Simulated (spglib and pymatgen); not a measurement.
Space group Immm (No. 71); a = 3.460 Å, b = 3.952 Å, c = 18.699 Å, α = β = γ = 90.00°

```json
[
 {"atom": "Sr", "site": "4i", "symmetry": "mm2", "x": "0.0000", "y": "0.0000", "z": "0.3942"},
 {"atom": "Cu", "site": "2a", "symmetry": "mmm", "x": "0.0000", "y": "0.0000", "z": "0.0000"},
 {"atom": "Cu", "site": "4i", "symmetry": "mm2", "x": "0.0000", "y": "0.0000", "z": "0.2121"},
 {"atom": "O", "site": "4i", "symmetry": "mm2", "x": "0.0000", "y": "0.0000", "z": "0.1038"},
 {"atom": "O", "site": "2d", "symmetry": "mmm", "x": "0.0000", "y": "0.5000", "z": "0.0000"},
 {"atom": "O", "site": "4j", "symmetry": "mm2", "x": "0.0000", "y": "0.5000", "z": "0.2192"}
]
```

Do the factor-group analysis of the Γ-point phonons.

Point group mmm, 10 atoms in the primitive cell, 30 modes. Γ = 4Ag + 4B2g + 4B3g + 6B1u + 6B2u + 6B3u. Acoustic: B1u + B2u + B3u. IR active: 5B1u + 5B2u + 5B3u. Raman active: 4Ag + 4B2g + 4B3g. Silent: none. (Labels as in phonopy's character tables, standard setting.)

Coordinates from mp-5700 of the Materials Project (computed, not measured). (spglib and pymatgen; tolerance 0.01 Å.)
